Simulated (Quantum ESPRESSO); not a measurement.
Sr$_{2}$NbInO$_{6}$, space group Fm-3m (No. 225):

```xyz
10
Lattice="0.0000 4.1393 4.1393 4.1393 0.0000 4.1393 4.1393 4.1393 0.0000" Properties=species:S:1:pos:R:3 pbc="T T T"
Sr     6.2090     6.2090     6.2090
Sr     2.0697     2.0697     2.0697
Nb     0.0000     0.0000     0.0000
In     4.1393     4.1393     4.1393
O      6.2776     4.1393     4.1393
O      2.0010     4.1393     4.1393
O      4.1393     6.2776     4.1393
O      4.1393     2.0010     4.1393
O      4.1393     4.1393     6.2776
O      4.1393     4.1393     2.0010
```
Geometry: a computed entry of the Materials Project; it was not checked against measured cells. It is Sr2NbInO6 in Fm-3m; whether this form has been observed was not checked. Stability against distortions was not tested. Forces on the atoms reach 0.46 eV/Å at this level. The run has no spin polarisation.

```csv
site,Wyckoff letter,site symmetry
Sr,c,-43m
Nb,a,m-3m
In,b,m-3m
O,e,4mm
```

Cores are frozen. Against all-electron runs on small test molecules, this scheme's |Vzz| missed by −2 to +6 % on O.

Problem. Where does symmetry force the field gradient to vanish or to be axial, and what does a PBE PAW density (pw.x of a modified build of Quantum ESPRESSO, JTH datasets) with the all-electron reconstruction of Petrilli and co-workers give?

Solution. 
```tsv
site	by symmetry	Vzz (a.u.)	η_Q
Sr	vanishes (cubic site)	0	–
Nb	vanishes (cubic site)	0	–
In	vanishes (cubic site)	0	–
O	axial, η = 0 (an axis of order 3 or more)	0.269	0.00
```
